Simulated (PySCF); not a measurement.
Gas-phase reaction: 2 TiCl₄.H₂O + 2 F ⇌ 2 TiCl₄ + H₂O₂ + 2 HF

Energies from PySCF, thermal terms from the rigid-rotor harmonic-oscillator model, ideal gas at 1 bar. † marks an energy on the PBE0/def2-TZVP geometry and frequencies; other levels use their own. 6-31G* has spherical d functions here. Open shells (unrestricted): F (multiplicity 2); the rest are closed-shell singlets. Spin-orbit splitting is ignored; it lowers the true energy and changes the entropy of F. B3LYP is the form with VWN-RPA correlation. Adducts (TiCl₄.H₂O) have no counterpoise correction, and HF, PBE, BLYP, B3LYP and PBE0 lack dispersion. TiCl₄.H₂O: computed as isolated molecules; such fragments, hydroxides, amides, oligomers or adducts are transient or little studied in the gas.

B3LYP/6-31G* gives ΔH°(298 K) = -224 kJ.

Q: What do HF/6-31G*, LDA/def2-TZVP†, HF/def2-TZVP† give?

A: HF/6-31G*: 49 kJ; LDA/def2-TZVP†: -401 kJ; HF/def2-TZVP†: -39 kJ. For scale, ΔH°(298 K) is -224 kJ at this level, -273 kJ at ωB97M-V/def2-TZVP†, and runs from -401 to 49 kJ over the 19 levels computed († marks an energy on the PBE0/def2-TZVP geometry).
